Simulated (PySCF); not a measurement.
Constitutional and geometric isomers with formula C2H5NO. All species are isolated molecules in the gas phase. One relaxed conformer stands for each flexible species; it need not be the lowest. Strings in code marks are SMILES.

The vertical ionisation energy (Delta-SCF) from two functionals at the same geometries (B3LYP-D3(BJ)/def2-TZVP), both in PySCF: PBE-D3(BJ)/def2-TZVP and B3LYP-D3(BJ)/def2-TZVP. B3LYP has the VWN-RPA correlation part, as in Gaussian. Delta-SCF ions had no search for a lower state. 

```json
[
 {"species": "`C1NCO1`", "PBE-D3(BJ)/def2-TZVP (eV)": "8.75"},
 {"species": "`CC(N)=O`", "PBE-D3(BJ)/def2-TZVP (eV)": "9.66"},
 {"species": "`[H]/N=C(\\C)O` (N–C–O–H torsion 0°)", "PBE-D3(BJ)/def2-TZVP (eV)": "10.22"},
 {"species": "`N(C=O)C` (C–N–C–O torsion 0°)", "PBE-D3(BJ)/def2-TZVP (eV)": "9.66"},
 {"species": "`[H]/N=C\\OC` (C–O–C–N torsion 0°)", "PBE-D3(BJ)/def2-TZVP (eV)": "10.21"},
 {"species": "`[H]/N=C\\CO` (N–C–C–O torsion -4°, C–C–O–H torsion -74°)", "PBE-D3(BJ)/def2-TZVP (eV)": "9.63"}
]
```

**Question.** What does B3LYP-D3(BJ)/def2-TZVP give for each?

**Answer.** 
- `C1NCO1`: 9.16
- `CC(N)=O`: 9.78
- `[H]/N=C(\C)O` (N–C–O–H torsion 0°): 10.38
- `N(C=O)C` (C–N–C–O torsion 0°): 9.98
- `[H]/N=C\OC` (C–O–C–N torsion 0°): 10.57
- `[H]/N=C\CO` (N–C–C–O torsion -4°, C–C–O–H torsion -74°): 10.05
Over these rows, drawn at random from the members with no instability flagged (it was tested for open shells, ions and some series alone), PBE minus B3LYP-D3(BJ): mean -0.30 eV, from -0.41 eV to -0.13 eV.
